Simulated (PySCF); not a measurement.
Gas-phase reaction: Al + 3 AlCl₃.H₂O = 3 AlHCl₂ + Al(OH)₃ + 3 Cl

Computed with PySCF and rigid-rotor harmonic-oscillator thermochemistry at 1 bar. † marks an energy on the PBE0/def2-TZVP geometry and frequencies. MP2 freezes the core. Open shells (unrestricted): Al (multiplicity 2), Cl (multiplicity 2); the rest are closed-shell singlets. Spin-orbit splitting is ignored; it lowers the true energy and changes the entropy of Al, Cl. Adducts (AlCl₃.H₂O) have no counterpoise correction, and HF, PBE, BLYP, B3LYP and PBE0 lack dispersion. AlCl₃.H₂O, AlHCl₂, Al(OH)₃: computed as isolated molecules; such fragments, hydroxides, amides, oligomers or adducts are transient or little studied in the gas. MP2 isn't extrapolated to the basis-set limit.

MP2/def2-SVP† gives ΔH°(298 K) = 809 kJ.

### Question
What do M06-2X/def2-TZVP†, BLYP/def2-TZVP†, r2SCAN/def2-TZVP† give?

### Answer
M06-2X/def2-TZVP†: 811 kJ; BLYP/def2-TZVP†: 665 kJ; r2SCAN/def2-TZVP†: 793 kJ. For scale, ΔH°(298 K) is 809 kJ at this level, 800 kJ at ωB97M-V/def2-TZVP†, and runs from 219 to 959 kJ over the 20 levels computed.
